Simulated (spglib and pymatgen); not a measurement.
# GdIn: a form to analyse

```
CELL_PARAMETERS angstrom
      3.79966     0.00000     0.00000
      0.00000     3.79966     0.00000
      0.00000     0.00000     3.79966
ATOMIC_POSITIONS crystal
  Gd 0.00000 0.00000 0.00000
  In 0.50000 0.50000 0.50000
```

Q: Convert this structure to an XYZ file.

A: 
```xyz
2
Lattice="3.7997 0.0000 0.0000 0.0000 3.7997 0.0000 0.0000 0.0000 3.7997" Properties=species:S:1:pos:R:3 pbc="T T T"
Gd     0.0000     0.0000     0.0000
In     1.8998     1.8998     1.8998
```

Structure: Materials Project mp-21005, relaxed with DFT. Analysis: spglib and pymatgen, 0.01 Å.
